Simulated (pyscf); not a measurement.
H₃Si–O–SnH₃ + H₃C–OH → HO–SiH₃ + H₃C–O–SnH₃, a four-centre exchange (singlet surface; O–Sn, H–O broken, H–O, O–Sn formed). Single points on ωB97X-D3(BJ)/def2-SVP structures (PySCF, gas phase). Energies in eV from the separated reactants.

Small-basis levels: PySCF, no dispersion term, spherical d functions. 

Task: Quick HF/6-31G*+LANL2DZ single points give ΔE‡ = 0.83 eV and ΔE = +0.31 eV. What does ωB97M-D3(BJ)/def2-TZVP give, and how far is the quick result from it?

Result: ωB97M-D3(BJ)/def2-TZVP gives ΔE‡ = 0.39 eV and ΔE = +0.22 eV. HF/6-31G*+LANL2DZ lies 0.44 eV over it in the barrier and 0.09 eV over it in the reaction energy, so on this step it does not hold to within 0.13 eV. ωB97M-D3(BJ)/def2-TZVP has limits of its own. On the reactant side the descent ends in a bound adduct (not fully relaxed), 0.37 eV under the separated species and 0.72 eV under the saddle at ωB97X-D3(BJ)/def2-TZVP. On the product side the descent ends in a bound adduct, 0.41 eV under the separated species and 0.51 eV under the saddle at ωB97X-D3(BJ)/def2-TZVP. H₃C–O–SnH₃ lies 0.86 eV over its isomer H₃C–SnH₂–OH (electronic energy, ωB97M-D3(BJ)/def2-TZVP). This is the saddle that the search found; another between the same sides may lie lower. In the def2 sets elements past Kr carry core potentials, without spin-orbit coupling.
